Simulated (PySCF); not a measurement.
Gas-phase reaction: AlCH3 + 3 H2O + CO → Al(OH)3 + C2H5OH

Computed with PySCF (xtb for GFN2) and rigid-rotor harmonic-oscillator thermochemistry at 1 bar. S°(298 K) at PBE0/def2-TZVP differs from the NASA 1993 table for C2H5OH (-11 J/mol/K); whether the harmonic model or the table's entry is off was not settled. † marks an energy on the PBE0/def2-TZVP geometry and frequencies; other levels use their own. CCSD(T) freezes the core. All species are closed-shell singlets. No R ln 2 is added for the mirror-image form of C2H5OH. AlCH3, Al(OH)3: computed as isolated molecules; such fragments, hydroxides, amides, oligomers or adducts are transient or little studied in the gas. CCSD(T) isn't extrapolated to the basis-set limit; its ΔH°(298 K) is -534.3 kJ in def2-SVP and -551.1 kJ in def2-TZVPP. The harmonic model lacks anharmonicity and excited electronic states, which grow with temperature; levels with a mode under 35 cm⁻¹ are left out. Internal rotation in C2H5OH is treated as a harmonic vibration of one conformer, which makes the entropy rough.

ΔH° and ΔS° at 298 K: BLYP/def2-TZVP† -528 kJ, -430 J/K; CCSD(T)/def2-SVP† -534 kJ, -430 J/K; GFN2-xTB -993 kJ, -428 J/K.

### Question
With the heat capacities included, give log10 K (1 bar) at 600, 1000, 1200, 1400, 1800 K from BLYP/def2-TZVP†, CCSD(T)/def2-SVP†, GFN2-xTB.

### Answer
| T (K) | BLYP/def2-TZVP† | CCSD(T)/def2-SVP† | GFN2-xTB |
|---|---|---|---|
| 600 | 23.5 | 24.0 | 64.1 |
| 1000 | 5.3 | 5.6 | 29.8 |
| 1200 | 0.8 | 1.1 | 21.3 |
| 1400 | -2.3 | -2.1 | 15.3 |
| 1800 | -6.3 | -6.2 | 7.4 |
